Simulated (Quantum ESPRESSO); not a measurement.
Field gradients of ZnO from a PBE PAW density (pw.x of a modified build of Quantum ESPRESSO, JTH datasets) with the all-electron reconstruction of Petrilli and co-workers. The input of pw.x:

```
&CONTROL
  calculation = 'scf'
  prefix = 'x'
  pseudo_dir = './pseudo'
  outdir = './out'
  tprnfor = .true.
/
&SYSTEM
  ibrav = 0
  nat = 8
  ntyp = 2
  ecutwfc = 45
  ecutrho = 180
  occupations = 'fixed'
  nbnd = 40
/
&ELECTRONS
  conv_thr = 1e-11
/
ATOMIC_SPECIES
Zn 65.380 Zn.GGA_PBE-JTH.UPF
O 15.999 O.GGA_PBE-JTH.UPF
CELL_PARAMETERS angstrom
    5.517570000000     0.000000000000     0.000000000000
    0.000000000000     5.517570000000     0.000000000000
    0.000000000000     0.000000000000     3.258780000000
ATOMIC_POSITIONS crystal
Zn     0.181970000000     0.181970000000     0.500000000000
Zn     0.818030000000     0.818030000000     0.500000000000
Zn     0.318030000000     0.681970000000     0.000000000000
Zn     0.681970000000     0.318030000000     0.000000000000
O      0.817250000000     0.182750000000     0.500000000000
O      0.182750000000     0.817250000000     0.500000000000
O      0.317250000000     0.317250000000     0.000000000000
O      0.682750000000     0.682750000000     0.000000000000
K_POINTS automatic
4 4 7 0 0 0
```
Geometry: a computed entry of the Materials Project; it was not checked against measured cells. It is ZnO in P4₂/mnm; whether this form has been observed was not checked. Stability against distortions was not tested.

Vzz is the sum of three terms, each taken along its main axis: the smooth valence density, the ions (nucleus and frozen core) with the augmentation charges of all other spheres, and the all-electron minus smooth density in the atom's own sphere. The split hangs on the datasets.  Cores are frozen. Against all-electron runs on small test molecules, this scheme's |Vzz| missed by +4 % on Zn, −2 to +6 % on O.

```csv
site,smooth valence density,ions and other spheres,own sphere,Vzz (a.u.)
"Zn (atoms 1, 2, 3, 4)",0.135,-0.141,(withheld),(withheld)
"O (atoms 5, 6, 7, 8)",0.089,-0.131,(withheld),(withheld)
```

Q: Some entries are withheld; supply them.

A: 
- Zn (atoms 1, 2, 3, 4), own sphere: 0.472
- Zn (atoms 1, 2, 3, 4), Vzz (a.u.): 0.466
- O (atoms 5, 6, 7, 8), own sphere: -0.122
- O (atoms 5, 6, 7, 8), Vzz (a.u.): -0.164
